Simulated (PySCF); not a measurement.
Gas-phase reaction: 2 SnH₄ + 2 Cl → 2 SnHCl + 3 H₂

Energies from PySCF (xtb for GFN2), thermal terms from the rigid-rotor harmonic-oscillator model, ideal gas at 1 bar. † marks an energy on the PBE0/def2-TZVP geometry and frequencies; other levels use their own. MP2 and CCSD(T) freeze the core. Open shells (unrestricted): Cl (multiplicity 2); the rest are closed-shell singlets. GFN2 has no spin-polarisation term. Spin-orbit splitting is ignored; it lowers the true energy and changes the entropy of Cl. Sn: scalar-relativistic def2 core potential, no spin-orbit coupling. SnHCl: computed as isolated molecules; such fragments, hydroxides, amides, oligomers or adducts are transient or little studied in the gas. MP2 isn't extrapolated to the basis-set limit. CCSD(T) isn't extrapolated to the basis-set limit.

| level | ΔH°(298 K), kJ |
|---|---|
| BLYP/def2-TZVP† | ? |
| CCSD(T)/def2-SVP† | -411 |
| CCSD(T)/def2-TZVPP† | ? |
| GFN2-xTB | -666 |
| HF/def2-TZVP† | ? |
| M06-2X/def2-TZVP† | ? |
| MP2/def2-TZVPP† | -516 |
| PBE0/def2-SVP† | -463 |
| PBE0/def2-TZVP | -492 |
| r2SCAN/def2-TZVP† | -511 |
| ωB97X-V/def2-TZVP† | -475 |

Task: What belongs in the gaps?

Result: 
- BLYP/def2-TZVP†, ΔH°(298 K), kJ: -562
- CCSD(T)/def2-TZVPP†, ΔH°(298 K), kJ: -460
- HF/def2-TZVP†, ΔH°(298 K), kJ: -341
- M06-2X/def2-TZVP†, ΔH°(298 K), kJ: -549
